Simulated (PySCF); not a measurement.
Gas-phase reaction: 3 CH₃CHO (ethanal) ⇌ HCOOH + C₄H₁₀ (isobutane) + CO

Energies from PySCF, thermal terms from the rigid-rotor harmonic-oscillator model, ideal gas at 1 bar. Table values come from the NASA 1993 polynomials. † marks an energy on the PBE0/def2-TZVP geometry and frequencies; other levels use their own. MP2 and CCSD(T) freeze the core. 6-31G* has spherical d functions here. All species are closed-shell singlets. B3LYP is the form with VWN-RPA correlation. MP2 isn't extrapolated to the basis-set limit. CCSD(T) isn't extrapolated to the basis-set limit.

```
level               ΔH°(298 K), kJ
------------------  --------------
table                       -125.5
B3LYP/6-31G*                 -78.4
CCSD(T)/def2-SVP†       (withheld)
HF/def2-TZVP†           (withheld)
M06-2X/def2-TZVP†           -125.7
MP2/def2-SVP†           (withheld)
MP2/def2-TZVPP†         (withheld)
PBE/def2-SVP                 -80.9
r2SCAN/def2-TZVP†            -98.2
LDA/def2-TZVP†               -90.8
ωB97M-V/def2-TZVP†          -123.5
```

Task: Complete the blanks.

Result: 
- CCSD(T)/def2-SVP†, ΔH°(298 K), kJ: -138.4
- HF/def2-TZVP†, ΔH°(298 K), kJ: -127.1
- MP2/def2-SVP†, ΔH°(298 K), kJ: -145.9
- MP2/def2-TZVPP†, ΔH°(298 K), kJ: -139.1
